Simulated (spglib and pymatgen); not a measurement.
Simulated powder pattern, Cu Kα, λ = 1.54184 Å (kinematic, ideal powder, no thermal factors, no anomalous dispersion; the 14 strongest lines at most, above 1 %, up to 2θ = 90°):

```csv
2θ (°),I/Imax (%)
22.55,12
22.83,71
29.89,53
34.94,71
35.49,100
41.99,23
47.06,31
55.87,26
61.49,43
62.09,21
65.47,19
67.06,12
72.83,15
77.80,12
```

### Question
Which structure gives this pattern?
A. B6P, R-3m, hexagonal axes (No. 166), a = b = 5.9794 Å, c = 11.8277 Å, α = β = 90.00°, γ = 120.00°
B. InP, F-43m (No. 216), a = b = c = 5.9039 Å, α = β = γ = 90.00°
C. P2Ru, Pnnm (No. 58), a = 5.1101 Å, b = 5.9002 Å, c = 2.8975 Å, α = β = γ = 90.00°
D. BP, P6₃mc (No. 186), a = b = 3.1883 Å, c = 5.2901 Å, α = β = 90.00°, γ = 120.00°

### Answer
A, B6P, R-3m, hexagonal axes (No. 166), a = b = 5.9794 Å, c = 11.8277 Å, α = β = 90.00°, γ = 120.00°

Other candidates: BP, DFT-relaxed, Materials Project mp-1008559; P2Ru, DFT-relaxed, Materials Project mp-1413; InP, DFT-relaxed, Materials Project mp-20351.

The structure is the DFT-relaxed one (GGA, GGA+U or r2SCAN) of Materials Project entry mp-28395. (spglib and pymatgen; tolerance 0.01 Å.)
